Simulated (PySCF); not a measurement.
Method: M06-2X/def2-TZVP in PySCF 2.14.0. All species are isolated molecules in the gas phase. One relaxed conformer stands for a flexible species; it need not be the lowest. Excitations are Tamm–Dancoff values on a coarser integration grid. The basis has no diffuse functions, so Rydberg states are missing or too high.

Reference species (SMILES): `C(C#C)O` (neutral, multiplicity 1).

* **HOMO–LUMO gap**: 10.46 eV
* **T1 excitation (TDA)**: 5.71 eV

Changed species: `C1[C@@H]2O[C@H]12`.

Problem. Give the shifts of the HOMO–LUMO gap and T1 excitation (TDA).

Solution. the HOMO–LUMO gap goes up by 0.18 eV, to 10.64 eV; the T1 excitation (TDA) increases by 0.13 eV, to 5.84 eV.
